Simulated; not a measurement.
## (GeH2)2 chain with methylene thiolate ends, between Au (111) faces with adatoms

Wanted: the relaxed junction, T(E), conductance and thermopower.

Main program and level: unnamed code; DFT PBE, plane waves, PAW; relaxation of a junction, electrodes held but for their tips, in the first sound run; inputs show where later runs differ.

## (1) Starting point

The cell holds 61 atoms: 47 Au, 2 S, 2 C, 2 Ge and 8 H. Its edges and angles: a = 8.825 Å, b = 8.825 Å, c = 24.827 Å, α = 90.0°, β = 90.0°, γ = 60.0°. Electrodes: Au (111) 3x3 face with an adatom; the apex atoms were set 10.753 Å apart; the free molecule is S[CH2][GeH2][GeH2][CH2]S. Regions: lower lead, 28 atoms (28 Au); bridge, 14 atoms (2 S, 2 C, 2 Ge and 8 H); upper lead, 19 atoms (19 Au). The structure is stacked along c, and the current runs across the ab planes.

## (2) Relaxing the junction

The bridge and the electrodes' tips relax, while 45 atoms stay at the lead's spacing, so that the ends still repeat as a lead.

The input, input.yaml:

```yaml
crystal:
  lattice:
    - [8.8246926292, 0.0, 0.0]
    - [4.4123463146, 7.6424079975, 0.0]
    - [0.0, 0.0, 24.8274712145]
  atoms:
    - { symbol: Au, position: [0.833333333, 0.833333333, 0.0] }
    - { symbol: Au, position: [0.833333333, 0.166666667, 0.0] }
    - { symbol: Au, position: [0.833333333, 0.5, 0.0] }
    - { symbol: Au, position: [0.166666667, 0.833333333, 0.0] }
    - { symbol: Au, position: [0.166666667, 0.166666667, 0.0] }
    - { symbol: Au, position: [0.166666667, 0.5, 0.0] }
    - { symbol: Au, position: [0.5, 0.833333333, 0.0] }
    - { symbol: Au, position: [0.5, 0.166666667, 0.0] }
    - { symbol: Au, position: [0.5, 0.5, 0.0] }
    - { symbol: Au, position: [0.944444444, 0.944444444, 0.096738693] }
    - { symbol: Au, position: [0.944444444, 0.277777778, 0.096738693] }
    - { symbol: Au, position: [0.944444444, 0.611111111, 0.096738693] }
    - { symbol: Au, position: [0.277777778, 0.944444444, 0.096738693] }
    - { symbol: Au, position: [0.277777778, 0.277777778, 0.096738693] }
    - { symbol: Au, position: [0.277777778, 0.611111111, 0.096738693] }
    - { symbol: Au, position: [0.611111111, 0.944444444, 0.096738693] }
    - { symbol: Au, position: [0.611111111, 0.277777778, 0.096738693] }
    - { symbol: Au, position: [0.611111111, 0.611111111, 0.096738693] }
    - { symbol: Au, position: [0.055555556, 0.055555556, 0.193477386] }
    - { symbol: Au, position: [0.055555556, 0.388888889, 0.193477386] }
    - { symbol: Au, position: [0.055555556, 0.722222222, 0.193477386] }
    - { symbol: Au, position: [0.388888889, 0.055555556, 0.193477386] }
    - { symbol: Au, position: [0.388888889, 0.388888889, 0.193477386] }
    - { symbol: Au, position: [0.388888889, 0.722222222, 0.193477386] }
    - { symbol: Au, position: [0.722222222, 0.055555556, 0.193477386] }
    - { symbol: Au, position: [0.722222222, 0.388888889, 0.193477386] }
    - { symbol: Au, position: [0.722222222, 0.722222222, 0.193477386] }
    - { symbol: Au, position: [0.5, 0.5, 0.283444371] }
    - { symbol: S, position: [0.390271912, 0.449442132, 0.362372043] }
    - { symbol: C, position: [0.547563277, 0.471152069, 0.403892986] }
    - { symbol: Ge, position: [0.509777687, 0.438016788, 0.479057051] }
    - { symbol: Ge, position: [0.717333115, 0.467338882, 0.533501829] }
    - { symbol: C, position: [0.679276614, 0.436301276, 0.60885642] }
    - { symbol: S, position: [0.463200766, 0.607728637, 0.629159535] }
    - { symbol: H, position: [0.682287427, 0.370867822, 0.392041209] }
    - { symbol: H, position: [0.530691948, 0.603558564, 0.398544023] }
    - { symbol: H, position: [0.53409326, 0.252908761, 0.486894241] }
    - { symbol: H, position: [0.321986574, 0.57819507, 0.495928275] }
    - { symbol: H, position: [0.694574126, 0.651665107, 0.525206312] }
    - { symbol: H, position: [0.90492837, 0.325944565, 0.516907852] }
    - { symbol: H, position: [0.689566148, 0.306660898, 0.614251104] }
    - { symbol: H, position: [0.77988477, 0.443259879, 0.633829601] }
    - { symbol: Au, position: [0.5, 0.5, 0.716555629] }
    - { symbol: Au, position: [0.277777778, 0.277777778, 0.806522614] }
    - { symbol: Au, position: [0.277777778, 0.611111111, 0.806522614] }
    - { symbol: Au, position: [0.277777778, 0.944444444, 0.806522614] }
    - { symbol: Au, position: [0.611111111, 0.277777778, 0.806522614] }
    - { symbol: Au, position: [0.611111111, 0.611111111, 0.806522614] }
    - { symbol: Au, position: [0.611111111, 0.944444444, 0.806522614] }
    - { symbol: Au, position: [0.944444444, 0.277777778, 0.806522614] }
    - { symbol: Au, position: [0.944444444, 0.611111111, 0.806522614] }
    - { symbol: Au, position: [0.944444444, 0.944444444, 0.806522614] }
    - { symbol: Au, position: [0.388888889, 0.388888889, 0.903261307] }
    - { symbol: Au, position: [0.388888889, 0.722222222, 0.903261307] }
    - { symbol: Au, position: [0.388888889, 0.055555556, 0.903261307] }
    - { symbol: Au, position: [0.722222222, 0.388888889, 0.903261307] }
    - { symbol: Au, position: [0.722222222, 0.722222222, 0.903261307] }
    - { symbol: Au, position: [0.722222222, 0.055555556, 0.903261307] }
    - { symbol: Au, position: [0.055555556, 0.388888889, 0.903261307] }
    - { symbol: Au, position: [0.055555556, 0.722222222, 0.903261307] }
    - { symbol: Au, position: [0.055555556, 0.055555556, 0.903261307] }
kpoints:
  mp_grid: { grid: [2, 2, 1] }
scf:
  occupations: { method: fermi_dirac, width: 0.1 }
hamiltonian:
  xc: pbe
relax:
  constraints:
    - { sites: [0, 1, 2, 3, 4, 5, 6, 7, 8, 9, 10, 11, 12, 13, 14, 15, 16, 17, 18, 19, 20, 21, 22, 23, 24, 25, 26, 43, 44, 45, 46, 47, 48, 49, 50, 51, 52, 53, 54, 55, 56, 57, 58, 59, 60] }
  f_tol: 0.05
  max_steps: 35
```

Command:

```console
> dft run input.yaml --threads 4 --pin off --max-ram 16384MiB --backend cpu --events-out ev --progress --plain --runs-dir out
```

Numbers of over 12 decimals in the logs are rounded to 6 here.

Log:

```text
Engine: dft, aarch64-unknown-linux-gnu
Pseudopotentials: kind: paw
Pseudopotential: Au, paw, valence charge 19, recommended cutoff 420 eV (normal), Au.paw
Pseudopotential: S, paw, valence charge 6, recommended cutoff 420 eV (normal), S.paw
Pseudopotential: C, paw, valence charge 4, recommended cutoff 420 eV (normal), C.paw
Pseudopotential: Ge, paw, valence charge 14, recommended cutoff 420 eV (normal), Ge.paw
Pseudopotential: H, paw, valence charge 1, recommended cutoff 420 eV (normal), H.paw
Functional definition: PBE
  parameter kappa = 0.804
  parameter beta = 0.066725
  exchange = pbe_x(kappa = kappa, mu = beta*pi^2/3)
  correlation = pbe_c(beta = beta)
Crystal: 61 atoms, lattice volume = 1674.412 Å³
Basis set: ecut = 420 eV, 32681 PW (Γ), exchange–correlation on 120×120×360 points (8 copies of the dense FFT grid, shifted against one another)
Bands: 570, of which v1, the nominal top of the filled ones, is band 475 counted from 1 (474 counted from 0)
Symmetry: 1 space group operations
Space group: P1 (ITA 1), of the structure as read, at distance tolerance 1.2e-4 Å
k-points: 4
Non-local potential: Au, projectors of the file, l = 0: 3, l = 1: 2, l = 2: 2, l = 3: 1
Non-local potential: S, projectors of the file, l = 0: 2, l = 1: 2, l = 2: 2
Non-local potential: C, projectors of the file, l = 0: 2, l = 1: 2, l = 2: 1
Non-local potential: Ge, projectors of the file, l = 0: 2, l = 1: 2, l = 2: 3, l = 3: 1
Non-local potential: H, projectors of the file, l = 0: 2, l = 1: 1
PAW form: soft (Blöchl's): semilocal exchange-correlation on the pseudo side does not see the compensation charge
PAW one-centre angular grid: Au, 590 points (default); XC on 64 Gauss nodes
PAW one-centre angular grid: S, 110 points (default); XC on 64 Gauss nodes
PAW one-centre angular grid: C, 110 points (default); XC on 64 Gauss nodes
PAW one-centre angular grid: Ge, 590 points (default); XC on 64 Gauss nodes
PAW one-centre angular grid: H, 110 points (default); XC on 64 Gauss nodes
Initial density: superposition of atomic densities (neutral atoms: chi_scale 0, normalization atom), corrected by the library's trained network
Initial wavefunctions: pseudopotential atomic-orbital guess
Functional: x = pbe(κ = 0.804, μ = 0.219515), c = pbe(β = 0.066725)
SCF iter   1: F=—  HF=-629032.871483 eV  |F-HF|=—  |Δ(HF+E_count)|=         —  Δρ=4.42e-3  dr2=6.11e0  ethr=1.77e-3  ⟨swp⟩=6.0  Hψ=8506  notcnv=0  defer=98
preconditioner: auto → LDOS  [metal: Δε(μ)=0.024 eV  Ē_g=9.397 eV  σ=0.100 eV  W_gap=0.06  n_scr=450 (ndim 8)  ℏωp=21.7 eV  f_vac=0.383  D(μ)=34.77/eV (n_scr^D=212)  β→1.0]
SCF iter   2: F=—  HF=-629032.579583 eV  |F-HF|=—  |Δ(HF+E_count)|=   2.92e-1  Δρ=3.00e-3  dr2=3.98e-1  ethr=6.44e-4  ⟨swp⟩=2.0  Hψ=2667  notcnv=0  defer=268
SCF iter   3: F=—  HF=-629032.543609 eV  |F-HF|=—  |Δ(HF+E_count)|=   3.60e-2  Δρ=8.39e-4  dr2=1.27e-1  ethr=4.19e-5  ⟨swp⟩=2.0  Hψ=3710  notcnv=0  defer=253
SCF iter   4: F=—  HF=-629032.536592 eV  |F-HF|=—  |Δ(HF+E_count)|=   7.02e-3  Δρ=3.41e-4  dr2=1.17e-2  ethr=1.34e-5  ⟨swp⟩=2.0  Hψ=3115  notcnv=0  defer=253
SCF iter   5: F=—  HF=-629032.537620 eV  |F-HF|=—  |Δ(HF+E_count)|=   1.03e-3  Δρ=1.80e-4  dr2=2.55e-3  ethr=1.24e-6  ⟨swp⟩=2.0  Hψ=3117  notcnv=0  defer=253
SCF iter   6: F=—  HF=-629032.537370 eV  |F-HF|=—  |Δ(HF+E_count)|=   2.50e-4  Δρ=7.12e-5  dr2=2.76e-4  ethr=2.69e-7  ⟨swp⟩=2.0  Hψ=3313  notcnv=0  defer=255
SCF iter   7: F=—  HF=-629032.537334 eV  |F-HF|=—  |Δ(HF+E_count)|=   3.59e-5  Δρ=2.53e-5  dr2=1.01e-4  ethr=2.90e-8  ⟨swp⟩=2.0  Hψ=3124  notcnv=0  defer=255
SCF iter   8: F=-629032.537325 eV  HF=-629032.537329 eV  |F-HF|=3.96e-6  |Δ(HF+E_count)|=   5.38e-6  Δρ=8.23e-6  dr2=4.45e-6  ethr=6.59e-9  ⟨swp⟩=2.8  Hψ=5620  notcnv=0
SCF 1 converged in 8 iterations: F = -629032.537325 eV  dr2 = 4.45e-6
  greatest PAW one-centre occupation: 1.000 electrons in one spin orbital (limit 2), on the Au atom at site 46 (counted from 0), in its partial waves of l = 0
relax step   1: F+E_penalty+E_count = -629032.53732478 eV  Δ(F+E_penalty+E_count) = +0.000e0 eV  max|allowed force component| = 6.488e-1 eV/Å  Δτ_max = 0.0000 Å  (8 SCF iters, dr2 threshold 6.25e-5 eV, accepted)
Initial density: handed on by an earlier stage of this run
Initial wavefunctions: those handed on with the density
iter 1 solved again at ethr=5.82e-5 eV; its pass at ethr=3.10e-3 eV (dr2=5.52e-1 eV) is discarded
SCF iter   1: F=—  HF=-629032.765934 eV  |F-HF|=—  |Δ(HF+E_count)|=         —  Δρ=5.70e-3  dr2=4.24e-1  ethr=5.82e-5  ⟨swp⟩=2.0  Hψ=8290  notcnv=0  defer=268
preconditioner: auto → LDOS  [metal: Δε(μ)=0.138 eV  Ē_g=9.528 eV  σ=0.100 eV  W_gap=0.31  n_scr=450 (ndim 8)  ℏωp=21.7 eV  f_vac=0.385  D(μ)=31.44/eV (n_scr^D=188)  β→1.0]
SCF iter   2: F=—  HF=-629032.732455 eV  |F-HF|=—  |Δ(HF+E_count)|=   3.35e-2  Δρ=2.14e-3  dr2=1.45e-1  ethr=4.47e-5  ⟨swp⟩=3.0  Hψ=3861  notcnv=0  defer=268
SCF iter   3: F=—  HF=-629032.693934 eV  |F-HF|=—  |Δ(HF+E_count)|=   3.85e-2  Δρ=8.11e-4  dr2=2.11e-2  ethr=1.53e-5  ⟨swp⟩=2.5  Hψ=3769  notcnv=0  defer=268
SCF iter   4: F=—  HF=-629032.690370 eV  |F-HF|=—  |Δ(HF+E_count)|=   3.56e-3  Δρ=2.10e-4  dr2=1.35e-3  ethr=2.22e-6  ⟨swp⟩=2.0  Hψ=3591  notcnv=0  defer=268
SCF iter   5: F=—  HF=-629032.690136 eV  |F-HF|=—  |Δ(HF+E_count)|=   2.34e-4  Δρ=5.65e-5  dr2=1.76e-4  ethr=1.43e-7  ⟨swp⟩=2.2  Hψ=3735  notcnv=0  defer=268
SCF iter   6: F=-629032.690105 eV  HF=-629032.690114 eV  |F-HF|=9.40e-6  |Δ(HF+E_count)|=   2.16e-5  Δρ=2.04e-5  dr2=1.29e-5  ethr=2.77e-9  ⟨swp⟩=3.0  Hψ=8481  notcnv=0
SCF 2 converged in 6 iterations: F = -629032.690105 eV  dr2 = 1.29e-5
  greatest PAW one-centre occupation: 1.000 electrons in one spin orbital (limit 2), on the Au atom at site 0 (counted from 0), in its partial waves of l = 0
relax step   2: F+E_penalty+E_count = -629032.69010485 eV  Δ(F+E_penalty+E_count) = -1.528e-1 eV  max|allowed force component| = 1.094e0 eV/Å  Δτ_max = 0.1951 Å  (6 SCF iters, dr2 threshold 2.63e-5 eV, accepted)
SCF iter   1: F=—  HF=-629032.902407 eV  |F-HF|=—  |Δ(HF+E_count)|=         —  Δρ=6.69e-3  dr2=4.57e-1  ethr=4.13e-4  ⟨swp⟩=5.5  Hψ=6201  notcnv=0  defer=267
preconditioner: auto → LDOS  [metal: Δε(μ)=0.143 eV  Ē_g=9.518 eV  σ=0.100 eV  W_gap=0.33  n_scr=450 (ndim 8)  ℏωp=21.7 eV  f_vac=0.384  D(μ)=31.76/eV (n_scr^D=188)  β→1.0]
SCF iter   2: F=—  HF=-629032.861034 eV  |F-HF|=—  |Δ(HF+E_count)|=   4.14e-2  Δρ=2.64e-3  dr2=2.10e-1  ethr=4.82e-5  ⟨swp⟩=3.0  Hψ=4714  notcnv=0  defer=267
SCF iter   3: F=—  HF=-629032.803000 eV  |F-HF|=—  |Δ(HF+E_count)|=   5.80e-2  Δρ=8.55e-4  dr2=1.91e-2  ethr=2.21e-5  ⟨swp⟩=3.0  Hψ=4049  notcnv=0  defer=267
[...]
Internal energy: -629031.883777 eV  (E = F + TS)
E sigma→0 (E₀):  -629032.403173 eV
Entropy (-TS):   -1.038793 eV (-17.029 meV/atom)
Fermi energy:    7.910222 eV
--- Per-component energies (eV) ---
  E_band       = -21006.300914
  E_kinetic    = 29104.994009
  E_local      = -1006806.749369  (includes V_loc(G=0)·N_el)
  E_nonlocal   = 4460.465854
  E_hartree    = 491650.763173
  E_xc         = -11194.389740
  E_vxc        = -13401.758806  (∫ρ·V_xc dr)
  E_paw        = -461666.972686  (= ΣΔE_a)
  E_vpaw       = -17664.842206  (= ΣTr[D̂ρ^β])
  E_aug_tail   = 0.055891  (compensation charges beyond the density's cutoff)
  E_ewald      = 325419.949092
  E_smearing   = -1.038793  (= −TS)
  E_closure    = -0.000000  (closes the sum)
  Σ components = -629032.922570   (vs F -629032.922570, Δ=0.00e0)
--- Forces (eV/Å), atoms counted from 1 ---
  atom   1  Au    -0.01259185    -0.00294178    -0.00706480
  atom   2  Au     0.00267065     0.00813801     0.00276136
  atom   3  Au    -0.00268452    -0.00233050     0.00370149
  atom   4  Au    -0.00066495    -0.00880202    -0.00179290
  atom   5  Au     0.00172237     0.00774339     0.00814725
  atom   6  Au     0.00245958     0.00069982    -0.00412434
  atom   7  Au     0.01082786     0.00427445     0.00374261
  atom   8  Au    -0.00601614    -0.00942605    -0.00071619
  atom   9  Au    -0.00234151     0.00149235    -0.00311993
  atom  10  Au    -0.00368692     0.00317007    -0.23691832
  atom  11  Au    -0.05667650     0.01983837    -0.17794156
  atom  12  Au    -0.00242877     0.01967289    -0.23315863
  atom  13  Au    -0.00474668    -0.05797017    -0.18004912
  atom  14  Au     0.06003045     0.02576168    -0.18044510
  atom  15  Au     0.00779241    -0.00218913    -0.30068809
  atom  16  Au     0.00887814    -0.00222729    -0.22421082
  atom  17  Au    -0.00293538     0.00468794    -0.31643917
  atom  18  Au    -0.00745020    -0.00130506    -0.31576861
  atom  19  Au    -0.00324111     0.00839367     0.07084259
  atom  20  Au     0.00881494    -0.00128335     0.10220966
  atom  21  Au    -0.09785373     0.05054634     0.12798168
  atom  22  Au     0.00439694     0.01825705     0.08930569
  atom  23  Au    -0.28666560    -0.17870849     0.07997216
  atom  24  Au     0.04502204     0.29937290     0.16010766
  atom  25  Au    -0.00211863    -0.12505308     0.10565629
  atom  26  Au     0.22939001    -0.11368082     0.16296508
  atom  27  Au     0.07303150     0.04093403     0.15166786
  atom  28  Au    -0.00943100    -0.00459907    -0.00310285
  atom  29  S      0.02101262     0.00316814    -0.02200336
  atom  30  C     -0.00781720     0.00472985    -0.01253515
  atom  31  Ge    -0.00000324     0.00498651     0.01904379
  atom  32  Ge     0.00797401    -0.01348000     0.00331676
  atom  33  C      0.00135857     0.00144916    -0.00867454
  atom  34  S      0.00451738     0.00523830    -0.00625806
  atom  35  H     -0.00136227     0.00320890     0.00517615
  atom  36  H     -0.00029037    -0.00697049     0.00231806
  atom  37  H      0.00538276     0.00004174     0.00125024
  atom  38  H      0.00196432    -0.00578637    -0.00185953
  atom  39  H     -0.00806251     0.00266327    -0.00417022
  atom  40  H     -0.01092289     0.01696320     0.00468105
[...]
atom  50  Au     0.10144872    -0.06140172    -0.13281532
  atom  51  Au     0.00558740     0.00103948    -0.09689276
  atom  52  Au     0.00344513    -0.00531097    -0.08966018
  atom  53  Au     0.00114733     0.00167245     0.32077414
  atom  54  Au    -0.00383322    -0.00445470     0.31449006
  atom  55  Au    -0.00253932     0.00540740     0.22367638
  atom  56  Au    -0.00532970    -0.00271445     0.30400014
  atom  57  Au    -0.05922538    -0.02795135     0.16637709
  atom  58  Au     0.00162183     0.06138072     0.17891102
  atom  59  Au     0.00528343    -0.01596156     0.23266934
  atom  60  Au     0.05087357    -0.02290830     0.19535793
  atom  61  Au     0.00484877     0.00107818     0.23821495
  max |Σ_I F_I| component: 1.04e-4 eV/Å
--- Relaxed structure (13 steps of the walk, 13 accepted, 0 SCFs on fresh bases) ---
  F+E_penalty+E_count = -629032.92256985 eV   max|allowed force component| = 2.200e-2 eV/Å
  atoms:
    - { symbol: Au, position: [0.833333, 0.833333, 0.0] }
    - { symbol: Au, position: [0.833333333, 0.166667, 0.0] }
    - { symbol: Au, position: [0.833333, 0.5, 0.0] }
    - { symbol: Au, position: [0.166666667, 0.833333, 0.0] }
    - { symbol: Au, position: [0.166667, 0.166667, 0.0] }
    - { symbol: Au, position: [0.166667, 0.5, 0.0] }
    - { symbol: Au, position: [0.5, 0.833333, 0.0] }
    - { symbol: Au, position: [0.5, 0.166667, 0.0] }
    - { symbol: Au, position: [0.500000, 0.5, 0.0] }
    - { symbol: Au, position: [0.944444, 0.944444, 0.096739] }
    - { symbol: Au, position: [0.944444, 0.277778, 0.096739] }
    - { symbol: Au, position: [0.944444, 0.611111, 0.096739] }
    - { symbol: Au, position: [0.277778, 0.944444, 0.096739] }
    - { symbol: Au, position: [0.277778, 0.277778, 0.096739] }
    - { symbol: Au, position: [0.277777778, 0.611111, 0.096739] }
    - { symbol: Au, position: [0.611111, 0.944444, 0.096739] }
    - { symbol: Au, position: [0.611111, 0.277778, 0.096739] }
    - { symbol: Au, position: [0.611111111, 0.611111, 0.096739] }
    - { symbol: Au, position: [0.055556, 0.055555556, 0.193477] }
    - { symbol: Au, position: [0.055556, 0.388889, 0.193477] }
    - { symbol: Au, position: [0.055556, 0.722222, 0.193477] }
    - { symbol: Au, position: [0.388889, 0.055555556, 0.193477] }
    - { symbol: Au, position: [0.388888889, 0.388889, 0.193477] }
    - { symbol: Au, position: [0.388889, 0.722222, 0.193477] }
    - { symbol: Au, position: [0.722222222, 0.055555556, 0.193477] }
    - { symbol: Au, position: [0.722222, 0.388889, 0.193477] }
    - { symbol: Au, position: [0.722222, 0.722222, 0.193477] }
    - { symbol: Au, position: [0.498673, 0.504775, 0.280913] }
    - { symbol: S, position: [0.467489, 0.455378, 0.368979] }
    - { symbol: C, position: [0.638908, 0.465917, 0.406101] }
    - { symbol: Ge, position: [0.601478, 0.429753, 0.483058] }
    - { symbol: Ge, position: [0.810256, 0.456462, 0.540798] }
    - { symbol: C, position: [0.771254, 0.410957, 0.616873] }
    - { symbol: S, position: [0.537249, 0.514754, 0.628692] }
    - { symbol: H, position: [0.768879, 0.362678, 0.393269] }
    - { symbol: H, position: [0.629506, 0.593952, 0.401651] }
    - { symbol: H, position: [0.621799, 0.246434, 0.488371] }
    - { symbol: H, position: [0.412209, 0.568354, 0.497394] }
    - { symbol: H, position: [0.784998, 0.642214, 0.537246] }
    - { symbol: H, position: [1.001332, 0.322776, 0.525386] }
    - { symbol: H, position: [0.834514, 0.269080, 0.622845] }
    - { symbol: H, position: [0.832200, 0.464563, 0.643455] }
    - { symbol: Au, position: [0.508410, 0.496479, 0.719078] }
    - { symbol: Au, position: [0.277778, 0.277778, 0.806522614] }
    - { symbol: Au, position: [0.277777778, 0.611111, 0.806522614] }
    - { symbol: Au, position: [0.277778, 0.944444, 0.806522614] }
    - { symbol: Au, position: [0.611111, 0.277778, 0.806522614] }
    - { symbol: Au, position: [0.611111111, 0.611111, 0.806522614] }
    - { symbol: Au, position: [0.611111, 0.944444, 0.806522614] }
    - { symbol: Au, position: [0.944444, 0.277778, 0.806522614] }
    - { symbol: Au, position: [0.944444, 0.611111, 0.806522614] }
    - { symbol: Au, position: [0.944444, 0.944444, 0.806522614] }
    - { symbol: Au, position: [0.388888889, 0.388889, 0.903261307] }
    - { symbol: Au, position: [0.388889, 0.722222, 0.903261307] }
    - { symbol: Au, position: [0.388889, 0.055555556, 0.903261307] }
    - { symbol: Au, position: [0.722222, 0.388889, 0.903261307] }
    - { symbol: Au, position: [0.722222, 0.722222, 0.903261307] }
    - { symbol: Au, position: [0.722222222, 0.055555556, 0.903261307] }
    - { symbol: Au, position: [0.055556, 0.388889, 0.903261307] }
    - { symbol: Au, position: [0.055556, 0.722222, 0.903261307] }
    - { symbol: Au, position: [0.055556, 0.055555556, 0.903261307] }
[key lines of the parts left out:]
SCF converged after 4 iterations
Free energy (F): -629032.922570 eV
```

The job ended after 14 min (4 threads of Arm Neoverse V2, shared host; peak memory 11 GiB; 56 min of CPU time).

This run has no spin polarisation although its electron count is odd.

Step by step:

```csv
step,energy less that of the first step (eV),largest force component (eV/Å)
1,0.0000,0.6488
2,-0.1528,1.0943
3,-0.2624,0.2821
4,-0.2891,0.1499
5,-0.3317,0.1352
6,-0.3518,0.1353
7,-0.3651,0.1643
8,-0.3734,0.1589
9,-0.3803,0.1293
10,-0.3826,0.0741
11,-0.3832,0.1139
12,-0.3852,0.0220
13,-0.3852,0.0220
```

The atoms that moved most (Å):

```csv
atom,dx,dy,dz,length
H41,1.113,-0.287,0.213,1.169
H40,0.837,-0.024,0.210,0.863
H36,0.830,-0.073,0.077,0.836
H39,0.756,-0.072,0.299,0.816
Ge32,0.772,-0.083,0.181,0.797
C30,0.783,-0.040,0.055,0.786
Ge31,0.773,-0.063,0.099,0.782
H38,0.753,-0.075,0.036,0.757
```

Numbers from this step:

- energy at zero smearing: -629032.4032 eV

The largest force component on a free atom ends at 0.022 eV/Å, under the limit of 0.05. The apex atoms end 10.88 Å apart, and their nearest bridge atoms lie at 2.27 Å (Au–S) and 2.27 Å (Au–S).

(Part 1 of 3 ends here.)

[Logs are printed without paths, hosts, clocks, repeated set-up lines and the standing remarks that a program may print on its own settings, such as how far it seeks lower states.]

[Hosts, paths, dates, database ids (printed as entryN), source tags and the programs' standing remarks are cut or masked in the printed files.]
